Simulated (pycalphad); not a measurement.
# Effect of Zn content in Al-Zn-Sn

Computed with pycalphad from the COST 507 light-alloy database (1999), at 1 atm. The data set is of 1999 and partly superseded. Phase fractions are per mole of atoms.

**Question.** One of these alloys has its liquidus at 894 K, its solidus at 492 K, and holds FCC_A1 0.93, BCT_A5 0.07 at 475 K. Which?
A) Al-8.51Zn-7Sn (at.%)
B) Al-11.34Zn-7Sn (at.%)
C) Al-2.84Zn-7Sn (at.%)
D) Al-5.67Zn-7Sn (at.%)
E) Al-1.42Zn-7Sn (at.%)

**Answer.** E, Al-1.42Zn-7Sn (at.%). The others: Al-2.84Zn-7Sn (at.%), liquidus 889, solidus 483; Al-5.67Zn-7Sn (at.%), liquidus 880, solidus 471; Al-8.51Zn-7Sn (at.%), liquidus 872, solidus 471; Al-11.34Zn-7Sn (at.%), liquidus 864, solidus 471

FCC_A1 is fcc; BCT_A5 is bct (Sn).
